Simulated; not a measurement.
System: Si(100) with buckled dimers, 5 layers in a 7.7 x 15.3 Å surface cell, sampled on 2x1x1. Calculation: PBE-D3(BJ) (plane waves to 420 eV, PAW). The slab states are spin-polarised. Saddle heights at 0 K without zero-point terms (NEB or saddle search) between local minima from single starting guesses; cell and mesh not converged. The saddle order is not shown.

Competing steps from one state:

A. H adatom hops along the dimer row, ending on another kind of site
B. H adatom hops from its lowest site to the site near dimer end

Put the candidates in order of forward barrier, lowest first, for PBE-D3(BJ).

B (1.24 eV), A (1.63 eV)

With equal prefactors, by roughly what factor is the easiest step faster than the second at 423 K?

exp(0.39 eV / (8.617e-5 eV/K x 423 K)), about 10^4.6; only the order of magnitude is meaningful.
